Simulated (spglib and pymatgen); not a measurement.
## CsReN2 structure problem

The cell below is in an arbitrary setting: basis, origin, orientation and order of atoms are not standard.

```cif
data_Cs8N16Re8
_chemical_formula_sum 'Cs8 N16 Re8'
_space_group_name_H-M_alt 'P 1'
_space_group_IT_number 1
_cell_length_a 8.57715
_cell_length_b 13.82809
_cell_length_c 10.58519
_cell_angle_alpha 105.241
_cell_angle_beta 144.125
_cell_angle_gamma 90.000
loop_
_space_group_symop_operation_xyz
  'x, y, z'
loop_
_atom_site_label
_atom_site_type_symbol
_atom_site_fract_x
_atom_site_fract_y
_atom_site_fract_z
_atom_site_occupancy
Cs1 Cs 0.74128 0.85022 0.15072 1
Cs2 Cs 0.30698 0.60022 0.96717 1
Cs3 Cs 0.99304 0.35022 0.15072 1
Cs4 Cs 0.49304 0.85022 0.65072 1
Cs5 Cs 0.24128 0.35022 0.65072 1
Cs6 Cs 0.56024 0.60022 0.46717 1
Cs7 Cs 0.92734 0.10022 0.83427 1
Cs8 Cs 0.67408 0.10022 0.33427 1
N1 N 0.76052 0.47503 0.29238 1
N2 N 0.82782 0.10022 0.09572 1
N3 N 0.93782 0.60022 0.20572 1
N4 N 0.00750 0.72541 0.04276 1
N5 N 0.47380 0.22541 0.50906 1
N6 N 0.75712 0.47503 0.79238 1
N7 N 0.61716 0.85022 0.40072 1
N8 N 0.22342 0.97503 0.25868 1
N9 N 0.01090 0.72541 0.54276 1
N10 N 0.11716 0.85022 0.90072 1
N11 N 0.40650 0.60022 0.70572 1
N12 N 0.22682 0.97503 0.75868 1
N13 N 0.47720 0.22541 0.00906 1
N14 N 0.29650 0.10022 0.59572 1
N15 N 0.11716 0.35022 0.90072 1
N16 N 0.61716 0.35022 0.40072 1
Re1 Re 0.99233 0.85022 0.65072 1
Re2 Re 0.45309 0.10022 0.86095 1
Re3 Re 0.78123 0.60022 0.94049 1
Re4 Re 0.24199 0.85022 0.15072 1
Re5 Re 0.74199 0.35022 0.65072 1
Re6 Re 0.49233 0.35022 0.15072 1
Re7 Re 0.20169 0.10022 0.36095 1
Re8 Re 0.03263 0.60022 0.44049 1
```

Task: Find the space group, the conventional cell and the occupied Wyckoff positions.

Result: Orthorhombic, point group mmm, Pearson symbol oP32; the primitive cell holds 32 atoms. Sites, in one of the equivalent choices of origin:

Space group Pbcm (No. 57); a = 8.5771 Å, b = 6.2031 Å, c = 12.3587 Å, α = β = γ = 90.00°

```json
[
 {"atom": "Cs", "site": "4c", "symmetry": "2..", "x": "0.1259", "y": "0.7500", "z": "0.0000"},
 {"atom": "Cs", "site": "4d", "symmetry": "..m", "x": "0.6234", "y": "0.3164", "z": "0.2500"},
 {"atom": "Re", "site": "4c", "symmetry": "2..", "x": "0.3748", "y": "0.2500", "z": "0.0000"},
 {"atom": "Re", "site": "4d", "symmetry": "..m", "x": "0.1243", "y": "0.2898", "z": "0.2500"},
 {"atom": "N", "site": "4d", "symmetry": "..m", "x": "0.0157", "y": "0.5550", "z": "0.2500"},
 {"atom": "N", "site": "8e", "symmetry": "1", "x": "0.2483", "y": "0.2669", "z": "0.1248"},
 {"atom": "N", "site": "4b", "symmetry": "-1", "x": "0.5000", "y": "0.5000", "z": "0.5000"}
]
```

Coordinates from mp-1097067 of the Materials Project (computed, not measured). Analysis: spglib and pymatgen, 0.01 Å.
